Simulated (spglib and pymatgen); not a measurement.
```
TlBi2
1.0
    5.70866     0.00000     0.00000
   -2.85433     4.94384     0.00000
    0.00000     0.00000     3.39376
Tl Bi
1 2
Direct
  0.00000   0.00000   0.00000
  0.66667   0.33333   0.50000
  0.33333   0.66667   0.50000
```

Problem. Compute the reciprocal basis b1, b2, b3 (a_i·b_j = 2π δ_ij).

Solution. rows in 1/Å:
```
1.1006  0.6355  0.0000
0.0000  1.2709  0.0000
0.0000  0.0000  1.8514
```

Zone volume 2.590 Å⁻³.

Problem. How many irreducible k-points remain of a Γ-centred 5×5×7 mesh, with time reversal?

Solution. 20 of 175.

Structure: Materials Project mp-30469, relaxed with DFT. Analysis: spglib and pymatgen, 0.01 Å.
